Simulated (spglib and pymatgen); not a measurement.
Simulated powder pattern, Co Kα, λ = 1.79026 Å (kinematic, ideal powder, no thermal factors, no anomalous dispersion; the 14 strongest lines at most, above 1 %, up to 2θ = 90°):

```
2θ (°)  I/Imax (%)
------  ----------
21.13          5.4
24.44          2.3
34.84          100
41.10          2.1
50.10           28
62.47           39
66.73          1.3
73.56           17
77.54          1.2
84.04           19
```

**Question.** Which structure gives this pattern?
A) Ba2CdReO6, Fm-3m (No. 225), a = b = c = 8.4571 Å, α = β = γ = 90.00°
B) Ba3Ta2CdO9, P-3m1 (No. 164), a = b = 5.9521 Å, c = 7.3648 Å, α = β = 90.00°, γ = 120.00°
C) Ba2TmReO6, Fm-3m (No. 225), a = b = c = 8.4117 Å, α = β = γ = 90.00°

**Answer.** A, Ba2CdReO6, Fm-3m (No. 225), a = b = c = 8.4571 Å, α = β = γ = 90.00°

Other candidates: Ba3Ta2CdO9, DFT-relaxed, Materials Project mp-554669; Ba2TmReO6, DFT-relaxed, Materials Project mp-13934.

The structure is the DFT-relaxed one (GGA, GGA+U or r2SCAN) of Materials Project entry mp-551702. By spglib and pymatgen, symprec 0.01 Å.
